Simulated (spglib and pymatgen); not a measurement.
Space group P2₁/c (No. 14); a = 6.436 Å, b = 7.415 Å, c = 7.446 Å, α = 90.00°, β = 90.20°, γ = 90.00°

```json
[
 {"atom": "V", "site": "4e", "symmetry": "1", "x": "0.2571", "y": "0.2206", "z": "0.3333"},
 {"atom": "Co", "site": "2a", "symmetry": "-1", "x": "0.0000", "y": "0.0000", "z": "0.0000"},
 {"atom": "P", "site": "4e", "symmetry": "1", "x": "0.2514", "y": "0.6211", "z": "0.1272"},
 {"atom": "O", "site": "4e", "symmetry": "1", "x": "0.0604", "y": "0.7510", "z": "0.1218"},
 {"atom": "O", "site": "4e", "symmetry": "1", "x": "0.5560", "y": "0.2420", "z": "0.3528"},
 {"atom": "O", "site": "4e", "symmetry": "1", "x": "0.7401", "y": "0.4909", "z": "0.0456"},
 {"atom": "O", "site": "4e", "symmetry": "1", "x": "0.2234", "y": "0.4937", "z": "0.2924"},
 {"atom": "O", "site": "4e", "symmetry": "1", "x": "0.2297", "y": "0.1624", "z": "0.1111"}
]
```

Question: Compute the powder pattern for Cu Kα radiation (λ = 1.54184 Å).

Answer: Simulated powder pattern, Cu Kα, λ = 1.54184 Å (kinematic, ideal powder, no thermal factors, no anomalous dispersion; the 30 strongest lines at most, above 1 %, up to 2θ = 90°):

```json
[
 {"2θ (°)": "13.76", "I/Imax (%)": "37", "hkl": "(100)"},
 {"2θ (°)": "18.25", "I/Imax (%)": "32", "hkl": "(110)"},
 {"2θ (°)": "21.81", "I/Imax (%)": "9.3", "hkl": "(-1 1 1)"},
 {"2θ (°)": "21.86", "I/Imax (%)": "58", "hkl": "(111)"},
 {"2θ (°)": "26.80", "I/Imax (%)": "100", "hkl": "(012)"},
 {"2θ (°)": "26.86", "I/Imax (%)": "32", "hkl": "(021)"},
 {"2θ (°)": "27.72", "I/Imax (%)": "45", "hkl": "(200)+(102)"},
 {"2θ (°)": "27.77", "I/Imax (%)": "15", "hkl": "(120)"},
 {"2θ (°)": "30.28", "I/Imax (%)": "11", "hkl": "(-1 2 1)+(112)"},
 {"2θ (°)": "32.60", "I/Imax (%)": "22", "hkl": "(-2 1 1)"},
 {"2θ (°)": "32.67", "I/Imax (%)": "30", "hkl": "(211)"},
 {"2θ (°)": "34.13", "I/Imax (%)": "24", "hkl": "(022)"},
 {"2θ (°)": "36.86", "I/Imax (%)": "9.8", "hkl": "(-2 0 2)"},
 {"2θ (°)": "36.99", "I/Imax (%)": "11", "hkl": "(202)+(220)"},
 {"2θ (°)": "38.95", "I/Imax (%)": "11", "hkl": "(-2 2 1)"},
 {"2θ (°)": "39.02", "I/Imax (%)": "8.5", "hkl": "(221)"},
 {"2θ (°)": "39.04", "I/Imax (%)": "14", "hkl": "(130)"},
 {"2θ (°)": "40.78", "I/Imax (%)": "8.3", "hkl": "(-1 1 3)"},
 {"2θ (°)": "40.96", "I/Imax (%)": "14", "hkl": "(131)"},
 {"2θ (°)": "43.94", "I/Imax (%)": "16", "hkl": "(310)"},
 {"2θ (°)": "48.93", "I/Imax (%)": "11", "hkl": "(-3 0 2)+(004)"},
 {"2θ (°)": "49.15", "I/Imax (%)": "9.6", "hkl": "(040)"},
 {"2θ (°)": "50.55", "I/Imax (%)": "9.8", "hkl": "(014)+(-3 1 2)"},
 {"2θ (°)": "55.22", "I/Imax (%)": "16", "hkl": "(024)+(-3 2 2)"},
 {"2θ (°)": "55.36", "I/Imax (%)": "13", "hkl": "(322)"},
 {"2θ (°)": "56.83", "I/Imax (%)": "12", "hkl": "(330)"},
 {"2θ (°)": "57.26", "I/Imax (%)": "20", "hkl": "(400)+(204)"},
 {"2θ (°)": "57.36", "I/Imax (%)": "18", "hkl": "(142)+(240)"},
 {"2θ (°)": "60.22", "I/Imax (%)": "8.9", "hkl": "(233)"},
 {"2θ (°)": "71.87", "I/Imax (%)": "16", "hkl": "(-3 4 2)+(044)"}
]
```

Coordinates from mp-18729 of the Materials Project (computed, not measured). By spglib and pymatgen, symprec 0.01 Å.
